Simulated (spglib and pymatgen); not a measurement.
**Ca₃GdAl₈: a form to analyse**

This cell was written in a non-standard basis with a shifted origin.

```xyz
12
Lattice="-5.6749 -3.2764 9.1840 2.8375 -1.6382 18.3679 2.8375 1.6382 9.1840" Properties=species:S:1:pos:R:3 pbc="T T T"
Al    -3.9729    -2.4315     9.0839
Al     0.2823     0.0252     2.1868
Al     1.7020    -0.7922    11.3707
Al     0.2843    -1.6130    20.5547
Al    -1.1354    -0.7933     4.4883
Al    -2.5516    -1.6109     6.7916
Al     3.1182     0.0273    15.9756
Al    -1.1354    -2.4345    15.9756
Ca     1.7020     0.8449     8.5054
Ca    -3.9729    -2.4315    14.2481
Ca    -1.1354    -0.7933    13.0955
Gd    -1.1354    -0.7933     9.6543
```

Question: Find the space group, the conventional cell and the occupied Wyckoff positions.

Answer: Trigonal, point group 3m, Pearson symbol hR12; the primitive cell holds 12 atoms. Sites, in one of the equivalent choices of origin:

Space group R3m, hexagonal axes (No. 160); a = 5.6749 Å, b = 5.6749 Å, c = 27.5519 Å, α = 90.00°, β = 90.00°, γ = 120.00°

```csv
atom,site,symmetry,x,y,z
Ca,3a,3m,0.0000,0.0000,0.6249
Ca,3a,3m,0.0000,0.0000,0.0001
Ca,3a,3m,0.0000,0.0000,0.5000
Gd,3a,3m,0.0000,0.0000,0.1250
Al,9b,.m,0.0002,0.5001,0.0627
Al,9b,.m,0.3327,0.1664,0.2289
Al,3a,3m,0.0000,0.0000,0.8123
Al,3a,3m,0.0000,0.0000,0.3125
```

Structure: Materials Project mp-1228401, relaxed with DFT. Analysis: spglib and pymatgen, 0.01 Å.
